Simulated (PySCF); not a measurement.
System: 3-fluoro-2,5-dihydrofuran, C₄H₅FO, net charge 0, singlet state. SMILES: FC1=CCOC1
Coordinates optimised at B3LYP-D3(BJ)/def2-TZVP (unnamed code):
```
C
C 1 1.3194
F 1 1.3372 2 127.76
H 2 1.0784 1 127.20 3 0.00
C 1 1.4945 2 112.67 4 -180.00
H 5 1.0970 1 112.10 2 -119.16
H 5 1.0970 6 108.01 1 123.99
O 5 1.4224 6 110.58 7 121.13
C 8 1.4397 5 110.58 6 120.21
H 9 1.0961 8 109.05 5 -121.26
H 9 1.0961 10 107.80 8 118.26
```

Dispersion corrections to the total energy (kcal/mol) from the dftd3 and dftd4 libraries through PySCF: D3(BJ) without and D4 with the three-body term, each with the damping fitted for the functional named.

| functional | D3(BJ) | D4 |
|---|---|---|
| PW6B95 | ___ | -4.34 |
| TPSS | -6.21 | ___ |
| B2GP-PLYP | -2.76 | -2.03 |
| PBE0 | -4.22 | -4.10 |
| CAM-B3LYP | -3.64 | -4.07 |
| HF | ___ | -19.54 |
| PBE | -5.01 | -4.94 |

**Question.** Complete the blanks.

**Answer.** 
- PW6B95, D3(BJ): -2.26
- TPSS, D4: -6.71
- HF, D3(BJ): -41.97
